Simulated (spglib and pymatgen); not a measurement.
**Ag₂Br₃: one structure**

A powder of Ag₂Br₃ is trigonal.

Simulated powder pattern, Cu Kα, λ = 1.54184 Å (kinematic, ideal powder, no thermal factors, no anomalous dispersion; the 18 strongest lines at most, above 1 %, up to 2θ = 90°):

| 2θ (°) | I/Imax (%) |
|---|---|
| 17.46 | 36 |
| 23.88 | 27 |
| 25.68 | 13 |
| 29.35 | 82 |
| 35.35 | 14 |
| 38.49 | 100 |
| 44.20 | 13 |
| 45.27 | 58 |
| 50.37 | 7.0 |
| 50.61 | 17 |
| 54.87 | 13 |
| 58.27 | 8.1 |
| 60.89 | 25 |
| 73.79 | 11 |
| 76.72 | 21 |
| 79.03 | 23 |
| 83.60 | 9.3 |
| 87.58 | 7.0 |

Problem. Assign Miller indices and find the cell.

Solution. Centring R, a = 6.9394 Å, b = 6.9394 Å, c = 19.0018 Å, α = 90.00°, β = 90.00°, γ = 120.00°. Lines: 17.46° (0 1 -1 2), 23.88° (1 0 -1 4), 25.68° (1 1 -2 0), 29.35° (1 1 -2 3), 35.35° (0 2 -2 4), 38.49° (1 1 -2 6), 44.20° (2 1 -3 4), 45.27° (3 0 -3 0), 50.37° (1 0 -1 10), 50.61° (1 1 -2 9), 54.87° (2 2 -4 3), 58.27° (0 0 0 12), 60.89° (2 2 -4 6), 73.79° (4 1 -5 3)+(1 4 -5 3), 76.72° (3 0 -3 12)+(0 3 -3 12), 79.03° (4 1 -5 6)+(1 4 -5 6), 83.60° (3 3 -6 0), 87.58° (4 1 -5 9)+(1 4 -5 9). The structure behind the pattern has space group R-3c, hexagonal axes (No. 167); the lines alone need not fix it.

Structure: Materials Project mp-862982, relaxed with DFT. Analysis: spglib and pymatgen, 0.01 Å.
